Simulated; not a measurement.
One start relaxed at several levels (unnamed code in def2-TZVP; PBE unrestricted, r2SCAN unrestricted, B3LYP (VWN5) unrestricted, PBE0 unrestricted): [C4H5Si]+, multiplicity 1.

```xyz
10

C      0.5039    -0.9256    -0.5707
C     -0.6527    -1.4473    -0.2450
C     -1.1156     0.0152    -0.2567
C     -0.3623     1.0565     0.2985
Si     1.4829     0.4447     0.4044
H     -1.3083    -2.2827    -0.3211
H     -2.0757     0.1638    -0.7252
H     -0.7107     2.0028     0.2672
H      2.3073     1.1589    -0.4882
H      1.9311    -0.1861     1.6368
```
Charge +1, spin multiplicity 1.

Bonds are judged by distance (1.2 times the sum of covalent radii, 1.32 for bridging hydrogen, 1.5 where pieces are held stiffly; atoms across a flat four-ring of two O, N, S or halogen bridges, and doubly bridged s-block atoms, are not joined).

```csv
level,first stationary point,lowering from it (kcal/mol),final structure,point group,C–C bonds (Å),C–Si bonds (Å),C–H bonds (Å),lowest mode (cm⁻¹),"rough cost (core-s, shared machine)"
PBE,minimum,0.0,same bonds,C1,1.307 to 1.496,1.885 to 1.921,1.089 to 1.097,204,300
r2SCAN,minimum,0.0,same bonds,C1,1.301 to 1.491,1.875 to 1.915,1.082 to 1.090,213,500
B3LYP (VWN5),minimum,0.0,same bonds,C1,1.299 to 1.495,1.881 to 1.927,1.081 to 1.087,223,500
PBE0,minimum,0.0,same bonds,C1,___,___,___,___,400
```

Problem. Estimate the withheld PBE0 entries.

Solution. 
- PBE0, C–C bonds (Å): 1.296 to 1.489
- PBE0, C–Si bonds (Å): 1.874 to 1.912
- PBE0, C–H bonds (Å): 1.082 to 1.089
- PBE0, lowest mode (cm⁻¹): 211

No other multiplicity that converged ends lower. At the end point <S²> = 0.00.
